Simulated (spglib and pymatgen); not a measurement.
## Ni$_{3}$Te$_{4}$ in C2/m

Space group C2/m (No. 12); a = 12.6352 Å, b = 3.9529 Å, c = 6.7137 Å, α = 90.00°, β = 121.94°, γ = 90.00°

```csv
atom,site,symmetry,x,y,z
Ni,2a,2/m,0.0000,0.0000,0.0000
Ni,4i,m,0.2522,0.0000,0.2395
Te,4i,m,0.1240,0.0000,0.7833
Te,4i,m,0.1299,0.5000,0.2940
```

Task: Decompose the zone-centre vibrations into irreducible representations and say which are IR or Raman active.

Result: Point group 2/m, 7 atoms in the primitive cell, 21 modes. Γ = 6Ag + 3Bg + 4Au + 8Bu. Acoustic: Au + 2Bu. IR active: 3Au + 6Bu. Raman active: 6Ag + 3Bg. Silent: none. (Labels as in phonopy's character tables, standard setting.)

Task: Can this crystal be polar, piezoelectric or chiral, and how many independent tensor components has it?

Result: 
| Quantity | Value |
|---|---|
| Point group | 2/m |
| Centre of inversion | yes |
| Chiral (Sohncke) group | no |
| Spontaneous polarisation | forbidden |
| Dielectric tensor | 4 independent; non-zero ε11, ε22, ε33, ε13 |
| Piezoelectric tensor | all zero |
| Elastic tensor | 13 independent; non-zero C11, C12, C13, C15, C22, C23, C25, C33, C35, C44, C46, C55, C66 |

(Cartesian frame: b along y, a along x; Voigt indices.)

Structure: Materials Project mp-1220085, relaxed with DFT. Analysis: spglib and pymatgen, 0.01 Å.
